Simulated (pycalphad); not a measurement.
## Phase fractions of Ce-66.9Al (wt.%)

CALPHAD calculation (pycalphad, COST 507 light-alloy database (1999)), 1 atm. The database dates from 1999; later assessments differ in places, in temperatures and in the compounds included. Phase fractions are per mole of atoms.

| T (K) | liquid | AL11_CEND3L | fcc |
|---|---|---|---|
| 1310 | 1.000 | - | - |
| 1230 | 0.918 | 0.082 | - |
| 1150 | 0.833 | 0.167 | - |
| 1070 | 0.773 | 0.227 | - |
| 990 | 0.730 | 0.270 | - |
| 910 | 0.697 | 0.303 | - |
| 830 | - | 0.406 | 0.594 |
| 750 | - | 0.406 | 0.594 |
| 670 | - | 0.406 | 0.594 |
| 590 | - | 0.406 | 0.594 |
| 510 | - | 0.406 | 0.594 |

Database names, with the compositions (at.%) that they take in these runs: AL11_CEND3L: Al 79 Ce 21.
